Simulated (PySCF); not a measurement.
Gas-phase reaction: GeHCl₃ + 2 Ge₃H₈ = 4 GeH₂ + 3 GeH₃Cl

Computed with PySCF and rigid-rotor harmonic-oscillator thermochemistry at 1 bar. † marks an energy on the PBE0/def2-TZVP geometry and frequencies. CCSD(T) freezes the core. All species are closed-shell singlets. Ge: all electrons, no relativistic terms. GeH₂: computed as isolated molecules; such fragments, hydroxides, amides, oligomers or adducts are transient or little studied in the gas. CCSD(T) isn't extrapolated to the basis-set limit.

ωB97M-V/def2-TZVP† gives ΔH°(298 K) = 739 kJ.

What do PBE0/def2-QZVP†, M06-2X/def2-TZVP†, CCSD(T)/def2-SVP† give?

PBE0/def2-QZVP†: 787 kJ; M06-2X/def2-TZVP†: 730 kJ; CCSD(T)/def2-SVP†: 739 kJ. For scale, ΔH°(298 K) is 739 kJ at this level, 788 kJ at ωB97X-V/def2-TZVP†, and runs from 617 to 931 kJ over the 18 levels computed.
